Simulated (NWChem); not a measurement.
```
                   SMILES   formula       geometry optimised at
-  ----------------------  --------  --------------------------
A              CO/C=N/C=O   C3H5NO2  B3LYP/6-31G* (spherical d)
B  [NH2][Ge@@H]1[N]=C[O]1  CH4GeN2O               PBE0/def2-SVP
C                  SB(C)S    CH5BS2  B3LYP/6-31G* (spherical d)
D                FC(=C)Br   C2H2BrF               PBE0/def2-SVP
```

Task: Rank by dipole moment, lowest first, as NWChem gives it at TPSSh/6-31G*. Flexible species stand in one conformer each, which need not be the lowest.

Result: C (0.73 D), D (1.21 D), B (2.93 D), A (3.22 D)
